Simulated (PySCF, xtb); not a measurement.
ZrOBr, SMILES [O]=[Zr][Br] (connectivity only; charge and spin as stated), neutral, multiplicity 2.

Harmonic wavenumbers (cm⁻¹) from xtb 6.7.1 with GFN2-xTB at its own minimum, in rising order: 125, 287, 826.

What does PBE-D3(BJ)/def2-TZVP (PySCF 2.14.0) give at its own minimum? (The exact figures need the calculation; the answer reports its results.)

156, 278, 943. Paired by order, the mean absolute difference is 53 cm⁻¹ and the zero-point energies are 1.8 and 2.0 kcal/mol.
